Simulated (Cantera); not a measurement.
Standard-state values (1 bar) from the NASA 1993 polynomials, evaluated with Cantera. Values are per mole of reaction as written; species without (g) are pure solids or liquids, kept so even where they would boil at 1 bar.

F2(g) + 2 Na(g) = 2 NaF, with ΔH° = -1365.3 kJ and ΔS° = -407.6 J/K at 300 K.

How far is the shortcut ΔG° ≈ ΔH°(300 K) − T·ΔS°(300 K) from the full temperature-dependent value at 700, 775, 850, 925, 1000, 1075, 1150, 1225, 1300 K?


```csv
T (K),shortcut (kJ),full (kJ),difference (kJ),difference in log10 K,condensed phases
700,-1080.0,-1084.7,4.7,-0.35,NaF(s)
775,-1049.4,-1055.9,6.5,-0.44,NaF(s)
850,-1018.9,-1027.4,8.5,-0.52,NaF(s)
925,-988.3,-999.0,10.7,-0.61,NaF(s)
1000,-957.7,-970.9,13.2,-0.69,NaF(s)
1075,-927.1,-943.0,15.9,-0.77,NaF(s)
1150,-896.6,-915.4,18.8,-0.85,NaF(s)
1225,-866.0,-888.0,22.0,-0.94,NaF(s)
1300,-835.4,-862.4,27.0,-1.08,NaF(l)
```
The shortcut ignores heat capacities and the phase changes listed.
